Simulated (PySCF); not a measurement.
Calculation: B3LYP-D3(BJ)/def2-TZVP in PySCF 2.14.0. Isolated molecules, 0 K electronic values unless said otherwise. B3LYP has the VWN-RPA correlation part, as in Gaussian. 

Reference species (SMILES): `[SiH2]Br` (neutral, multiplicity 2).

```json
{
  "dipole_moment": "1.18 D"
}
```

Changed species: `Br[Si](Br)Br` (radical fragment; the reference has radical fragment).

Q: Give the shifts of the dipole moment.

A: the dipole moment falls by 0.68 D, to 0.50 D.
